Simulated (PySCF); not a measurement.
Gas-phase reaction: Al + NH3 → AlH + NH2

Energies from PySCF, thermal terms from the rigid-rotor harmonic-oscillator model, ideal gas at 1 bar. The comparison is the NASA 1993 polynomial table, which mixes measured and estimated data. After a fit of one offset per element over all species, the range-separated, M06-2X, PBE0/def2-QZVP and CCSD(T)/def2-TZVPP enthalpies, where run, lie to one side of the table for AlH (-36 kJ/mol): a fault of the table's entry, another state or a shared error of the levels is possible; this was not checked at source. † marks an energy on the PBE0/def2-TZVP geometry and frequencies; other levels use their own. MP2 and CCSD(T) freeze the core. 6-31G* has spherical d functions here. Open shells (unrestricted): Al (multiplicity 2, electronic degeneracy 6), NH2 (multiplicity 2); the rest are closed-shell singlets. Spin-orbit splitting is ignored; it lowers the true energy and changes the entropy of Al. B3LYP is the form with VWN-RPA correlation. MP2 isn't extrapolated to the basis-set limit; its ΔH°(298 K) is 154.8 kJ in def2-SVP and 164.6 kJ in def2-TZVPP. CCSD(T) isn't extrapolated to the basis-set limit; its ΔH°(298 K) is 133.5 kJ in def2-SVP and 142.2 kJ in def2-TZVPP. The harmonic model lacks anharmonicity and excited electronic states, which grow with temperature; levels with a mode under 35 cm⁻¹ are left out. The table's entry may be an old estimate for AlH, NH2 (not checked at source).

```tsv
level	ΔH°(298 K), kJ	minus table	ΔG°(2000 K), kJ
table	164.8	-	106.9
B3LYP/6-31G*	131.3	-33.5	72.2
B3LYP/def2-TZVP†	136.8	-28.0	79.1
CCSD(T)/def2-SVP†	133.5	-31.3	75.8
MP2/def2-TZVPP†	164.6	-0.2	106.9
PBE/def2-SVP	150.7	-14.1	92.3
PBE/def2-TZVP†	153.6	-11.2	95.9
PBE0/def2-QZVP†	152.2	-12.6	94.5
PBE0/def2-SVP†	146.4	-18.4	88.7
r2SCAN/def2-TZVP†	141.8	-23.0	84.1
ωB97M-V/def2-TZVP†	137.3	-27.5	79.6
```
